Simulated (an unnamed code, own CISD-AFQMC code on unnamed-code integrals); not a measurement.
CNS, SMILES `[C-]#[N+][S+]` (lower triplet) (charge 1, multiplicity 3). The linear singlet lies higher and needs more than one determinant, so no gap is given.

Cartesian coordinates (Å):
```xyz
3

C     -1.3301    -0.0005     0.0000
N     -0.1074     0.0000     0.0000
S      1.4375     0.0005     0.0000
```
Charge +1, spin multiplicity 3.

Frozen-core energies in cc-pVTZ from the unnamed code at a geometry from B3LYP-D3(BJ)/def2-TZVP; the HF reference has <S^2> = 2.06 and the T1 diagnostic is 0.025.

```
level                                                                             energy (Ha)  difference from CCSDT(Q) (mHa)
--------------------------------------------------------------------------------  -----------  ------------------------------
HF                                                                                 -489.48391                          479.19
MP2                                                                                -489.90616                           56.93
CCSD                                                                               -489.93431                           28.79
CCSD(T)                                                                            -489.95993                            3.16
CCSDT                                                                              -489.96113                            1.97
phaseless AFQMC, CISD trial (own CISD-AFQMC code on the unnamed code integrals; ±0.40 mHa)   -489.96136                            1.74
CCSDT(Q)                                                                           -489.96310                            0.00
```
